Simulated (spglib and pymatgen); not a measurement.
An unreduced description of a crystal follows.

```
CELL_PARAMETERS angstrom
      0.00000     0.00000   -16.51124
      7.31334     4.01893    16.51124
      0.00000    -4.01893     0.00000
ATOMIC_POSITIONS crystal
  Pr 0.24812 0.63260 0.84546
  Pr 0.90854 0.72646 0.43932
  Pr 0.47020 0.01095 0.22381
  Pr 0.80736 0.84811 0.56097
  Pr 0.81468 0.13260 0.34546
  Pr 0.68646 0.34811 0.06097
  Pr 0.34198 0.22646 0.93932
  Pr 0.34930 0.51095 0.72381
  Rh 0.51189 0.92767 0.64053
  Rh 0.01561 0.93139 0.14425
  Rh 0.77240 0.93926 0.15212
  Rh 0.90372 0.43926 0.65212
  Rh 0.14105 0.42767 0.14053
  Rh 0.64477 0.43139 0.64425
  Rh 0.25294 0.91980 0.63266
  Rh 0.38426 0.41980 0.13266
  Zn 0.14022 0.18155 0.39441
  Zn 0.55549 0.80643 0.51929
  Zn 0.30169 0.05263 0.26549
  Zn 0.85497 0.30643 0.01929
  Zn 0.60117 0.55263 0.76549
  Zn 0.02048 0.68155 0.89441
  Zn 0.13618 0.67751 0.39037
  Zn 0.01644 0.17751 0.89037
```

**Question.** Determine the space group and list the independent atoms.

**Answer.** Orthorhombic, point group mmm, Pearson symbol oP24; the primitive cell holds 24 atoms. Sites, in one of the equivalent choices of origin:

Space group Pnma (No. 62); a = 7.3133 Å, b = 4.0189 Å, c = 16.5112 Å, α = 90.00°, β = 90.00°, γ = 90.00°

```tsv
atom	site	symmetry	x	y	z
Pr	4c	.m.	0.0469	0.2500	0.2833
Pr	4c	.m.	0.1686	0.2500	0.0604
Zn	4c	.m.	0.0020	0.7500	0.4401
Zn	4c	.m.	0.1269	0.2500	0.8503
Rh	4c	.m.	0.2403	0.2500	0.4343
Rh	4c	.m.	0.2481	0.2500	0.6854
```

Coordinates from mp-607715 of the Materials Project (computed, not measured). (spglib and pymatgen; tolerance 0.01 Å.)
